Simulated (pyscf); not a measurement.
Optimised with ωB97X-D3(BJ)/def2-SVP in PySCF. Correlated levels are frozen-core, on RHF or UHF. ΔMP2 is the change of the MP2 total energy from the triple- to the quadruple-zeta basis. Singlets are restricted, triplets unrestricted.

Singlet (Å):
```xyz
4

C      1.3865    -0.5803    -0.6225
C      0.1719    -0.0414    -0.8447
F     -0.0545     1.2492    -0.8173
F     -0.8902    -0.7623    -1.1099
```

Triplet (Å):
```xyz
4

C      1.4479    -0.6088    -0.6072
C      0.1730    -0.0503    -0.8362
F     -0.1019     1.2227    -0.8237
F     -0.9081    -0.7295    -1.0923
```

**Question.** For these two minima of :C=C(F)–F (SMILES [C]=C(F)F), which spin state lies lower at CCSD(T)/def2-TZVPP + ΔMP2(QZVPP), and by how much (electronic energies)?

**Answer.** The singlet, by 0.92 eV. Zero-point energy shifts E(triplet) − E(singlet) by -0.02 eV. :C=C(F)–F [singlet] lies 1.29 eV over its isomer F–C≡C–F, and others may lie lower still (electronic energy, ωB97M-D3(BJ)). 

E(triplet) − E(singlet) by level (eV):

| level | gap |
|---|---|
| ωB97X-D3(BJ)/def2-TZVP | +0.70 |
| PBE/def2-TZVP | +0.56 |
| r²SCAN/def2-TZVP | +0.39 |
| B3LYP-D3(BJ)/def2-TZVP | +0.66 |
| PBE0-D3(BJ)/def2-TZVP | +0.50 |
| M06-2X/def2-TZVP | +0.63 |
| ωB97M-D3(BJ)/def2-TZVP | +0.73 |
| HF/def2-TZVP | +0.06 |
| MP2/def2-QZVPP | +0.85 |
| CCSD/def2-TZVPP | +0.82 |
| CCSD(T)/def2-TZVPP | +0.88 |
| CCSD(T)/def2-TZVPP + ΔMP2(QZVPP) | +0.92 |

The triplet is the lowest one reached from the SCF start used. The CCSD(T) − MP2 part came from the unnamed code, without density fitting, on the same reference.
